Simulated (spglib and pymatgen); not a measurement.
## Nb₄Pd structure problem

Nb4Pd: orthorhombic, a = 3.4266 Å, b = 4.4565 Å, c = 22.9853 Å, α = 90.00°, β = 90.00°, γ = 90.00°.

Q: Give the spacings of the planes (0 2 -1) and (-1 3 -2) and the angle between them.

A: d(0 2 -1) = 2.218 Å, d(-1 3 -2) = 1.353 Å, angle between normals 23.3°; both lie in the zone [-1 1 2].

Q: Compute d for (-1 3 -1) and (102) and their interplanar angle.

A: d(-1 3 -1) = 1.361 Å, d(102) = 3.284 Å, angle between normals 113.4°; both lie in the zone [6 1 -3].

Q: Give the spacings of the planes (-1 -1 2) and (0 -1 2) and the angle between them.

A: d(-1 -1 2) = 2.644 Å, d(0 -1 2) = 4.155 Å, angle between normals 50.5°; both lie in the zone [021].

Structure: Materials Project mp-1220401, relaxed with DFT. By spglib and pymatgen, symprec 0.01 Å.
